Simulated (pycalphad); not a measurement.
An equivalent pycalphad script:

```python
from pycalphad import Database, equilibrium, calculate, variables as v
import numpy as np
db = Database('COST507.tdb')
comps = ['AL', 'SN', 'ZN', 'VA']
phases = ['BCT_A5', 'FCC_A1', 'HCP_ZN', 'LIQUID']
eq = equilibrium(db, comps, phases, {v.X('SN'): 0.0076, v.X('ZN'): 0.0083, v.T: np.arange(1100, 349, -25), v.P: 101325, v.N: 1}, output=['HM', 'SM'])
```

CALPHAD calculation (pycalphad, COST 507 light-alloy database (1999)), 1 atm. The data set is of 1999 and partly superseded. Amounts are mole fractions of atoms.

Results at three of the temperatures:

```
T = 1050.00 K, P = 101325 Pa, N = 1 mol of atoms
G = -47411 J/mol, H = 32734 J/mol, S = 76.33 J/(mol K)  (SER reference)
chemical potentials (J/mol): Al -46531, Sn -105692, Zn -98376
phase             fraction      x(Al)      x(Sn)      x(Zn)
LIQUID              1.0000     0.9841     0.0076     0.0083
```

```
T = 875.00 K, P = 101325 Pa, N = 1 mol of atoms
G = -35004 J/mol, H = 16985 J/mol, S = 59.42 J/(mol K)  (SER reference)
chemical potentials (J/mol): Al -34471, Sn -65431, Zn -70380
phase             fraction      x(Al)      x(Sn)      x(Zn)
FCC_A1              0.9518     0.9908     0.0017     0.0075
LIQUID              0.0482     0.8520     0.1232     0.0248
```

```
T = 675.00 K, P = 101325 Pa, N = 1 mol of atoms
G = -24002 J/mol, H = 10310 J/mol, S = 50.83 J/(mol K)  (SER reference)
chemical potentials (J/mol): Al -23658, Sn -42634, Zn -47749
phase             fraction      x(Al)      x(Sn)      x(Zn)
FCC_A1              0.9917     0.9913   0.000515     0.0082
LIQUID              0.0083     0.1176     0.8566     0.0257
```

Changes of the phase set, refined by bisection:

```
T (K)              phases above              phases below
-----  ------------------------  ------------------------
925.4                    LIQUID           FCC_A1 + LIQUID
496.6           FCC_A1 + LIQUID  BCT_A5 + FCC_A1 + LIQUID
496.4  BCT_A5 + FCC_A1 + LIQUID           BCT_A5 + FCC_A1
```

FCC_A1 is fcc; BCT_A5 is bct (Sn).
